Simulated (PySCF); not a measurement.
Gas-phase reaction: O2 + 2 HCHO (formaldehyde) → 2 HCOOH

Computed with PySCF and rigid-rotor harmonic-oscillator thermochemistry at 1 bar. Table values come from the NASA 1993 polynomials. † marks an energy on the PBE0/def2-TZVP geometry and frequencies. MP2 freezes the core. Open shells (unrestricted): O2 (multiplicity 3); the rest are closed-shell singlets. B3LYP is the form with VWN-RPA correlation. MP2 isn't extrapolated to the basis-set limit; its ΔH°(298 K) is -531.4 kJ in def2-SVP and -555.5 kJ in def2-TZVPP. The harmonic model lacks anharmonicity and excited electronic states, which grow with temperature; levels with a mode under 35 cm⁻¹ are left out. Internal rotation in HCOOH is treated as a harmonic vibration of one conformer, which makes the entropy rough.

```csv
level,"ΔH°(298 K), kJ",minus table,"ΔG°(800 K), kJ"
table,-540.0,-,-424.7
B3LYP/def2-TZVP†,-501.4,38.6,-384.3
HF/def2-TZVP†,-449.1,90.9,-332.0
MP2/def2-TZVPP†,-555.5,-15.5,-438.5
PBE/def2-TZVP†,-513.7,26.3,-396.6
PBE0/def2-SVP†,-534.8,5.2,-417.7
LDA/def2-TZVP†,-612.5,-72.5,-495.4
```
